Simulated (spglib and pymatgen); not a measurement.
CsHoS₂ in P6₃/mmc

```cif
data_Cs2Ho2S4
_chemical_formula_sum 'Cs2 Ho2 S4'
_space_group_name_H-M_alt 'P63/mmc'
_space_group_IT_number 194
_space_group_name_Hall '-P 6c 2c'
_cell_length_a 4.05741
_cell_length_b 4.05741
_cell_length_c 16.10173
_cell_angle_alpha 90.000
_cell_angle_beta 90.000
_cell_angle_gamma 120.000
loop_
_atom_site_label
_atom_site_type_symbol
_atom_site_symmetry_multiplicity
_atom_site_Wyckoff_symbol
_atom_site_fract_x
_atom_site_fract_y
_atom_site_fract_z
_atom_site_occupancy
Cs1 Cs 2 c 0.33333 0.66667 0.25000 1
Ho1 Ho 2 a 0.00000 0.00000 0.00000 1
S1 S 4 f 0.66667 0.33333 0.09050 1
```

Question: Do the factor-group analysis of the Γ-point phonons.

Answer: Point group 6/mmm, 8 atoms in the primitive cell, 24 modes. Γ = A1g + 2B1g + E1g + 2E2g + 3A2u + 2B2u + 3E1u + 2E2u. Acoustic: A2u + E1u. IR active: 2A2u + 2E1u. Raman active: A1g + E1g + 2E2g. Silent: 2B1g + 2B2u + 2E2u. (Labels as in phonopy's character tables, standard setting.)

Structure: Materials Project mp-1078726, relaxed with DFT. Analysis: spglib and pymatgen, 0.01 Å.
